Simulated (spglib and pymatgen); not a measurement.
A powder of Na3OsO5 is trigonal.

Simulated powder pattern, Cu Kα1, λ = 1.54056 Å (kinematic, ideal powder, no thermal factors, no anomalous dispersion; the 18 strongest lines at most, above 1 %, up to 2θ = 90°):

```
2θ (°)  I/Imax (%)
------  ----------
19.76          100
19.92           32
22.90           72
32.50           43
32.71           46
33.21           11
38.33           13
38.42           21
38.59           20
43.01           11
46.78           21
51.11           12
52.56           13
52.84           11
54.93          8.9
58.12           16
58.51           12
62.08           11
```

Q: What lattice and cell parameters give these lines?

A: Centring P, a = b = 5.505 Å, c = 13.360 Å, α = β = 90.00°, γ = 120.00°. Lines: 19.76° (1 0 -1 1)+(0 1 -1 1), 19.92° (0003), 22.90° (0 1 -1 2)+(1 0 -1 2), 32.50° (1 1 -2 0), 32.71° (1 0 -1 4)+(0 1 -1 4), 33.21° (1 1 -2 1), 38.33° (0 2 -2 1)+(2 0 -2 1), 38.42° (1 1 -2 3), 38.59° (0 1 -1 5)+(1 0 -1 5), 43.01° (0 2 -2 3)+(2 0 -2 3), 46.78° (0 2 -2 4)+(2 0 -2 4), 51.11° (2 1 -3 1)+(1 2 -3 1), 52.56° (1 2 -3 2)+(2 1 -3 2), 52.84° (1 1 -2 6), 54.93° (2 1 -3 3)+(1 2 -3 3), 58.12° (2 1 -3 4)+(1 2 -3 4), 58.51° (0 1 -1 8)+(1 0 -1 8), 62.08° (1 2 -3 5)+(2 1 -3 5). The structure behind the pattern has space group P3₁21 (No. 152); the lines alone need not fix it.

The structure is the DFT-relaxed one (GGA, GGA+U or r2SCAN) of Materials Project entry mp-555476. Worked out with spglib and pymatgen to 0.01 Å.
